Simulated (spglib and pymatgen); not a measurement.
**Sn(PbO₂)₂: a form to analyse**

Space group P4₂/mbc (No. 135); a = 8.8020 Å, b = 8.8020 Å, c = 6.3584 Å, α = 90.00°, β = 90.00°, γ = 90.00°

| atom | site | symmetry | x | y | z |
|---|---|---|---|---|---|
| Sn | 4d | 2.22 | 0.0000 | 0.5000 | 0.2500 |
| Pb | 8h | m.. | 0.1425 | 0.1610 | 0.0000 |
| O | 8h | m.. | 0.4039 | 0.1239 | 0.0000 |
| O | 8g | ..2 | 0.1653 | 0.3347 | 0.2500 |

Treat the ions as point charges Sn +4, Pb +2, O -2: what are the Madelung potentials and the lattice sum per formula unit?

Ewald energy -209.16 eV per Sn(PbO2)2 (-20180 kJ/mol). Potentials: Sn (4d) -42.51 V, Pb (8h) -19.93 V, O (8h) 21.97 V, O (8g) 20.17 V (zero of potential: the cell average). This is the point-charge term alone, without repulsion, polarisation or covalency.

Coordinates from mp-22467 of the Materials Project (computed, not measured). By spglib and pymatgen, symprec 0.01 Å.
